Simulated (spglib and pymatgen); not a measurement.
Space group P-43m (No. 215); a = b = c = 4.4014 Å, α = β = γ = 90.00°

| atom | site | symmetry | x | y | z |
|---|---|---|---|---|---|
| Al | 3c | -42.m | 0.0000 | 0.5000 | 0.5000 |
| Ga | 1a | -43m | 0.0000 | 0.0000 | 0.0000 |
| N | 4e | .3m | 0.2558 | 0.2558 | 0.2558 |

### Question
Expand the sites to the full conventional cell.

### Answer
8 atoms, in fractional coordinates:

```csv
atom,x,y,z
Al,0.0000,0.5000,0.5000
Al,0.5000,0.0000,0.5000
Al,0.5000,0.5000,0.0000
Ga,0.0000,0.0000,0.0000
N,0.2558,0.2558,0.2558
N,0.2558,0.7442,0.7442
N,0.7442,0.2558,0.7442
N,0.7442,0.7442,0.2558
```

Coordinates from mp-1019378 of the Materials Project (computed, not measured). Worked out with spglib and pymatgen to 0.01 Å.
